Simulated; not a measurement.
H12CoO6, charge +2, quartet, at a GFN2-xTB geometry (such geometries of metal compounds can be far from the true shape). Base run: R2SCAN/def2-SV(P).

Input for the program:
Input for the program:
```yaml
crystal:
  periodic: [false, false, false]
  atoms:
    - {symbol: Co, position_ang: [-0.00000000, -0.00000000, 0.00000000]}
    - {symbol: O, position_ang: [1.38170767, -0.75208194, -1.49026384]}
    - {symbol: H, position_ang: [2.30151986, -0.47618715, -1.58208809]}
    - {symbol: H, position_ang: [1.33957051, -1.66960512, -1.78611558]}
    - {symbol: O, position_ang: [-1.39651221, 0.82567230, 1.43654048]}
    - {symbol: H, position_ang: [-1.17714656, 0.86222891, 2.37552658]}
    - {symbol: H, position_ang: [-2.35669860, 0.75046940, 1.38185309]}
    - {symbol: O, position_ang: [-1.39506173, 0.40333023, -1.60833987]}
    - {symbol: H, position_ang: [-1.17846182, 0.17483789, -2.52049572]}
    - {symbol: H, position_ang: [-1.98870764, 1.16261453, -1.64927862]}
    - {symbol: O, position_ang: [-0.83555811, -1.99569659, 0.12110904]}
    - {symbol: H, position_ang: [-0.96682501, -2.49262032, 0.93746674]}
    - {symbol: H, position_ang: [-1.52802029, -2.28024468, -0.48772681]}
    - {symbol: O, position_ang: [0.91990813, 1.95856113, -0.11591796]}
    - {symbol: H, position_ang: [0.60259745, 2.68766610, 0.43077432]}
    - {symbol: H, position_ang: [1.28121012, 2.35421092, -0.91811881]}
    - {symbol: O, position_ang: [1.32551626, -0.43978513, 1.65687216]}
    - {symbol: H, position_ang: [1.72950128, -1.29848737, 1.83016569]}
    - {symbol: H, position_ang: [1.94146071, 0.22511690, 1.98803721]}
basis:
  gaussian:
    orbitals: def2-SV_P_.json
hamiltonian:
  xc: r2scan
total_charge: 2
magnetization: {spin_polarized: true, initial_magnetization: 3}
```
The basis file holds def2-SV(P) in the JSON format of the Basis Set Exchange.

Variants of this job, named by their change:

```tsv
change	ΔE vs base (kcal/mol)	<S^2>	outcome
base	0.000	3.752	converged
charge = 3; multiplicity = 1	438.3	0.000	converged
charge = 3; multiplicity = 3	-	-	cut at the time limit
reference = restricted open-shell	0.67	3.750	converged
charge = 1; multiplicity = 1	-109.0	0.000	converged
charge = 2; multiplicity = 6	149.1	8.754	converged
```

All states are at the same geometry, so the differences are vertical. Another spin state of an ion may lie lower. Anions depend strongly on diffuse functions, and one that lies above the neutral species isn't bound at this level. A row whose <S^2> is well above S(S+1) is a mixture of spin states.
